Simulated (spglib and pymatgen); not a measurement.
# Ca5Zn3: a form to analyse

Ca$_{5}$Zn$_{3}$: tetragonal, a = 7.8622 Å, b = 7.8622 Å, c = 15.2647 Å, α = 90.00°, β = 90.00°, γ = 90.00°.

### Question
Compute d for (323) and (023) and their interplanar angle.

### Answer
d(323) = 2.004 Å, d(023) = 3.111 Å, angle between normals 49.9°; both lie in the zone [0 -3 2].

### Question
Compute d for (-1 0 2) and (013) and their interplanar angle.

### Answer
d(-1 0 2) = 5.476 Å, d(013) = 4.272 Å, angle between normals 53.0°; both lie in the zone [-2 3 -1].

### Question
Compute d for (2 2 -1) and (1 2 -2) and their interplanar angle.

### Answer
d(2 2 -1) = 2.735 Å, d(1 2 -2) = 3.193 Å, angle between normals 22.7°; both lie in the zone [-2 3 2].

Coordinates from mp-2786 of the Materials Project (computed, not measured). Analysis: spglib and pymatgen, 0.01 Å.
